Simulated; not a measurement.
Related cells compared by their band gap.

Cell A: a slab of Ga2O3 (C2/m) cut along (001), 20 atoms, oblique cell of 6.42 × 3.08 Å (19.2 Å²), symmetry C2/m within 0.02 Å, 10.3 Å thick under 16 Å of vacuum, in-plane vectors held at the crystal's; planes from bottom to top: (O | Ga2O | O) × 4; all atoms within 0.5 Å of the crystal's sites, in a cell too small to show a reconstruction; spin state with PBE: run without spin, k-point mesh 5×10×1.
```
Ga2O3
1.0
    6.41596     0.00000     0.00000
   -0.74083     2.99290     0.00000
    0.00000     0.00000    26.17365
Ga O
8 12
Direct
  0.95020   0.47510   0.33733
  0.18561   0.09280   0.43252
  0.67439   0.83720   0.45328
  0.47348   0.73674   0.33954
  0.69644   0.34822   0.56748
  0.93185   0.96593   0.66267
  0.40858   0.70429   0.66046
  0.20766   0.60383   0.54672
  0.60698   0.30349   0.32189
  0.51052   0.25526   0.43925
  0.88933   0.94466   0.40345
  0.23677   0.61839   0.37957
  0.14270   0.57135   0.47754
  0.00971   0.00485   0.30287
  0.37154   0.18577   0.56075
  0.27507   0.13754   0.67811
  0.64528   0.82264   0.62043
  0.99273   0.49636   0.59655
  0.87235   0.43618   0.69713
  0.73935   0.86968   0.52246
```

Cell B: a slab of Ga2O3 (C2/m) cut along (010), 80 atoms, oblique cell of 12.46 × 5.88 Å (71.1 Å²), symmetry P2/c within 0.02 Å, 11.0 Å thick under 16 Å of vacuum, in-plane vectors held at the crystal's; planes from bottom to top: Ga4O6 × 8; added, foreign or displaced atoms, within the planes: Ga bound to 3 O at 1.75–1.86 Å; spin state with PBE: run without spin, k-point mesh 2×4×1.
```
CELL_PARAMETERS angstrom
     12.45599     0.00000     0.00000
     -1.39156     5.71008     0.00000
      0.00000     0.00000    26.79130
ATOMIC_POSITIONS crystal
  Ga 0.34305 0.69300 0.35087
  Ga 0.15106 0.32101 0.31011
  Ga 0.37608 0.18028 0.30778
  Ga 0.08049 0.79036 0.35169
  Ga 0.84894 0.67899 0.31011
  Ga 0.65695 0.30700 0.35087
  Ga 0.91951 0.20964 0.35169
  Ga 0.62392 0.81972 0.30778
  O  0.99398 0.74406 0.29550
  O  0.49212 0.26562 0.35317
  O  0.30494 0.41044 0.29525
  O  0.17431 0.57617 0.35815
  O  0.16773 0.09644 0.35992
  O  0.33659 0.88028 0.29462
  O  0.50788 0.73438 0.35317
  O  0.00602 0.25594 0.29550
  O  0.82569 0.42383 0.35815
  O  0.69506 0.58956 0.29525
  O  0.66341 0.11972 0.29462
  O  0.83227 0.90356 0.35992
  Ga 0.34161 0.68833 0.46918
  Ga 0.16039 0.31108 0.41713
  Ga 0.41466 0.20961 0.41424
  Ga 0.08887 0.79201 0.46976
  Ga 0.83961 0.68892 0.41713
  Ga 0.65839 0.31167 0.46918
  Ga 0.91113 0.20799 0.46976
  Ga 0.58534 0.79039 0.41424
  O  0.00110 0.74329 0.41292
  O  0.49701 0.26080 0.47230
  O  0.32722 0.43450 0.41298
  O  0.17514 0.56580 0.47096
  O  0.16408 0.10539 0.47323
  O  0.34601 0.89248 0.41150
  O  0.50299 0.73920 0.47230
  O  0.99890 0.25671 0.41292
  O  0.82486 0.43420 0.47096
  O  0.67278 0.56550 0.41298
  O  0.65399 0.10752 0.41150
  O  0.83592 0.89461 0.47323
  Ga 0.33961 0.68892 0.58287
  Ga 0.15839 0.31167 0.53082
  Ga 0.41113 0.20799 0.53024
  Ga 0.08534 0.79039 0.58576
  Ga 0.84161 0.68833 0.53082
  Ga 0.66039 0.31108 0.58287
  Ga 0.91466 0.20961 0.58576
  Ga 0.58887 0.79201 0.53024
  O  0.00299 0.73920 0.52770
  O  0.49890 0.25671 0.58708
  O  0.32486 0.43420 0.52904
  O  0.17278 0.56550 0.58702
  O  0.15399 0.10752 0.58850
  O  0.33592 0.89461 0.52677
  O  0.50110 0.74329 0.58708
  O  0.99701 0.26080 0.52770
  O  0.82722 0.43450 0.58702
  O  0.67514 0.56580 0.52904
  O  0.66408 0.10539 0.52677
  O  0.84601 0.89248 0.58850
  Ga 0.34894 0.67899 0.68989
  Ga 0.15695 0.30700 0.64913
  Ga 0.41951 0.20964 0.64831
  Ga 0.12392 0.81972 0.69222
  Ga 0.84305 0.69300 0.64913
  Ga 0.65106 0.32101 0.68989
  Ga 0.87608 0.18028 0.69222
  Ga 0.58049 0.79036 0.64831
  O  0.00788 0.73438 0.64683
  O  0.50602 0.25594 0.70450
  O  0.32569 0.42383 0.64185
  O  0.19506 0.58956 0.70475
  O  0.16341 0.11972 0.70538
  O  0.33227 0.90356 0.64008
  O  0.49398 0.74406 0.70450
  O  0.99212 0.26562 0.64683
  O  0.80494 0.41044 0.70475
  O  0.67431 0.57617 0.64185
  O  0.66773 0.09644 0.64008
  O  0.83659 0.88028 0.70538
```

Plane-wave PAW calculations with the program, its PAW set soft_1, cutoff 420 eV, 500 eV for r2SCAN. The structures are at rest with PBE, within the held lattices; other levels are single points on them. Neutral cells; Fermi-Dirac smearing of at most 0.05 eV in the solids, energies taken to zero width. The lattices are those relaxed with PBE, so at other levels the solids can be strained, which adds to the spread. Larger cells are relaxed from a start prepared with the learned potential CHGNet, on a coarser mesh till forces fall under 0.03 eV/Å, which some starts already meet. Cells are local rest points, mostly with their start's symmetry. No correction for cell size. The runs are scalar-relativistic, without spin-orbit coupling. A dispersion term ran beside these levels; it doesn't touch the electrons. Gaps are highest filled to lowest empty Kohn-Sham level on the run's k-point mesh, states of defects and surfaces included; edges off the mesh make the true gap smaller, and under 0.08 eV counts as none; a gap is called direct where the least direct separation is within 0.02 eV of it.

**Question.** Predict the band gap (eV) of each cell with PBE.

**Answer.** 
| cell | PBE |
|---|---|
| A | 1.35 |
| B | 1.14 |

With PBE the value of A exceeds that of B by 0.21 eV.

**Question.** How do the other levels compare?

**Answer.** 
```csv
system,r2SCAN
A,1.80
B,1.68
```

With r2SCAN the value of A exceeds that of B by 0.12 eV.
